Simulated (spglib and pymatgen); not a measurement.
# YbNiO₃: one structure

```cif
data_Ni4O12Yb4
_chemical_formula_sum 'Yb4 Ni4 O12'
_space_group_name_H-M_alt 'Pnma'
_space_group_IT_number 62
_space_group_name_Hall '-P 2ac 2n'
_cell_length_a 5.39533
_cell_length_b 7.39560
_cell_length_c 5.18781
_cell_angle_alpha 90.000
_cell_angle_beta 90.000
_cell_angle_gamma 90.000
loop_
_atom_site_label
_atom_site_type_symbol
_atom_site_symmetry_multiplicity
_atom_site_Wyckoff_symbol
_atom_site_fract_x
_atom_site_fract_y
_atom_site_fract_z
_atom_site_occupancy
Yb1 Yb 4 c 0.06763 0.25000 0.48079 1
Ni1 Ni 4 a 0.00000 0.00000 0.00000 1
O1 O 8 d 0.29717 0.04253 0.19619 1
O2 O 4 c 0.01410 0.75000 0.08646 1
```

Compute the powder pattern for Cu Kα radiation (λ = 1.54184 Å).

Simulated powder pattern, Cu Kα, λ = 1.54184 Å (kinematic, ideal powder, no thermal factors, no anomalous dispersion; the 30 strongest lines at most, above 1 %, up to 2θ = 90°):

```
2θ (°)  I/Imax (%)          hkl
------  ----------  -----------
23.79           18        (101)
24.07           12        (020)
26.71           21        (111)
33.21           18        (200)
34.10          100        (121)
34.58           27        (002)
35.42           16        (210)
41.43          5.5        (220)
42.57           12        (022)
43.99          7.5        (131)
48.70           18        (202)
49.29           15        (040)
50.13          8.0        (230)
50.34           13        (212)
55.44          4.4        (141)
55.49           17        (311)
59.91          5.5        (321)
60.73          7.3        (240)
61.60           11        (042)
61.66           20        (123)
62.33          5.9        (232)
66.87          9.3        (331)
71.04          4.4        (410)
71.80          9.5        (242)
72.94          4.8  (004)+(250)
77.69          5.3        (313)
81.47          5.3        (412)
82.38          8.4        (161)
87.42          5.1        (351)
87.74          4.6        (333)
```

Structure: Materials Project mp-19249, relaxed with DFT. (spglib and pymatgen; tolerance 0.01 Å.)
